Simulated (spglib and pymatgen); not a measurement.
Zr(IO₃)₄ structure problem

Consider the following.

```cif
data_I8O24Zr2
_chemical_formula_sum 'Zr2 I8 O24'
_space_group_name_H-M_alt 'P 1'
_space_group_IT_number 1
_cell_length_a 8.41293
_cell_length_b 8.41293
_cell_length_c 7.39344
_cell_angle_alpha 90.000
_cell_angle_beta 90.000
_cell_angle_gamma 90.000
loop_
_space_group_symop_operation_xyz
  'x, y, z'
loop_
_atom_site_label
_atom_site_type_symbol
_atom_site_fract_x
_atom_site_fract_y
_atom_site_fract_z
_atom_site_occupancy
Zr1 Zr 0.00000 0.50000 0.05702 1
Zr2 Zr 0.50000 0.00000 0.94298 1
I1 I 0.75221 0.71867 0.72747 1
I2 I 0.78133 0.25221 0.72747 1
I3 I 0.24779 0.28133 0.72747 1
I4 I 0.21867 0.74779 0.72747 1
I5 I 0.74779 0.78133 0.27253 1
I6 I 0.71867 0.24779 0.27253 1
I7 I 0.25221 0.21867 0.27253 1
I8 I 0.28133 0.75221 0.27253 1
O1 O 0.20392 0.59029 0.90173 1
O2 O 0.90971 0.70392 0.90173 1
O3 O 0.79608 0.40971 0.90173 1
O4 O 0.09029 0.29608 0.90173 1
O5 O 0.29608 0.90971 0.09827 1
O6 O 0.59029 0.79608 0.09827 1
O7 O 0.70392 0.09029 0.09827 1
O8 O 0.40971 0.20392 0.09827 1
O9 O 0.42523 0.79332 0.78051 1
O10 O 0.70668 0.92523 0.78051 1
O11 O 0.57477 0.20668 0.78051 1
O12 O 0.29332 0.07477 0.78051 1
O13 O 0.07477 0.70668 0.21949 1
O14 O 0.79332 0.57477 0.21949 1
O15 O 0.92523 0.29332 0.21949 1
O16 O 0.20668 0.42523 0.21949 1
O17 O 0.74881 0.39945 0.55218 1
O18 O 0.10055 0.24881 0.55218 1
O19 O 0.25119 0.60055 0.55218 1
O20 O 0.89945 0.75119 0.55218 1
O21 O 0.75119 0.10055 0.44782 1
O22 O 0.39945 0.25119 0.44782 1
O23 O 0.24881 0.89945 0.44782 1
O24 O 0.60055 0.74881 0.44782 1
```

Problem. What is the symmetry of this crystal? Give space group, standard cell and sites.

Solution. Tetragonal, point group 4/m, Pearson symbol tP34; the primitive cell holds 34 atoms. Sites, in one of the equivalent choices of origin:

Space group P4/n, origin choice 1 (No. 85); a = b = 8.413 Å, c = 7.393 Å, α = β = γ = 90.00°

```csv
atom,site,symmetry,x,y,z
Zr,2c,4..,0.0000,0.5000,0.0570
I,8g,1,0.2522,0.2187,0.2725
O,8g,1,0.4097,0.2039,0.0983
O,8g,1,0.2067,0.4252,0.2195
O,8g,1,0.1005,0.2488,0.5522
```

Coordinates from mp-27437 of the Materials Project (computed, not measured). By spglib and pymatgen, symprec 0.01 Å.
